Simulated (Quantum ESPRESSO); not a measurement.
Field gradients of Cs$_{2}$RbLuCl$_{6}$ from a PBE PAW density (pw.x of a modified build of Quantum ESPRESSO, JTH datasets) with the all-electron reconstruction of Petrilli and co-workers. The input of pw.x:

```
&CONTROL
  calculation = 'scf'
  prefix = 'x'
  pseudo_dir = './pseudo'
  outdir = './out'
  tprnfor = .true.
/
&SYSTEM
  ibrav = 0
  nat = 10
  ntyp = 4
  ecutwfc = 50
  ecutrho = 200
  occupations = 'fixed'
  nbnd = 51
/
&ELECTRONS
  conv_thr = 1e-11
/
ATOMIC_SPECIES
Cs 132.905 Cs.GGA_PBE-JTH.UPF
Rb 85.468 Rb.GGA_PBE-JTH.UPF
Lu 174.967 Lu.GGA_PBE-JTH.UPF
Cl 35.450 Cl.GGA_PBE-JTH.UPF
CELL_PARAMETERS angstrom
    0.000000000000     5.733330000000     5.733330000000
    5.733330000000     0.000000000000     5.733330000000
    5.733330000000     5.733330000000     0.000000000000
ATOMIC_POSITIONS crystal
Cs     0.750000000000     0.750000000000     0.750000000000
Cs     0.250000000000     0.250000000000     0.250000000000
Rb     0.500000000000     0.500000000000     0.500000000000
Lu     0.000000000000     0.000000000000     0.000000000000
Cl     0.774590000000     0.225410000000     0.225410000000
Cl     0.225410000000     0.774590000000     0.774590000000
Cl     0.225410000000     0.774590000000     0.225410000000
Cl     0.774590000000     0.225410000000     0.774590000000
Cl     0.225410000000     0.225410000000     0.774590000000
Cl     0.774590000000     0.774590000000     0.225410000000
K_POINTS automatic
4 4 4 0 0 0
```
The cell comes from the Materials Project (a computed structure). It is Cs2RbLuCl6 in Fm-3m; whether this form has been observed was not checked. Stability against distortions was not tested. Forces on the atoms reach 0.25 eV/Å at this level. The run has no spin polarisation.

Vzz is the sum of three terms, each taken along its main axis: the smooth valence density, the ions (nucleus and frozen core) with the augmentation charges of all other spheres, and the all-electron minus smooth density in the atom's own sphere. The split hangs on the datasets.  Cores are frozen. Against all-electron runs on small test molecules, this scheme's |Vzz| missed by −3 to −9 % on Cl.

```csv
site,smooth valence density,ions and other spheres,own sphere,Vzz (a.u.)
"Cl (atoms 5, 6, 7, 8, 9, 10)",-0.256,0.278,…,…
```

Problem. Fill in the missing entries.

Solution. 
- Cl (atoms 5, 6, 7, 8, 9, 10), own sphere: 0.368
- Cl (atoms 5, 6, 7, 8, 9, 10), Vzz (a.u.): 0.389
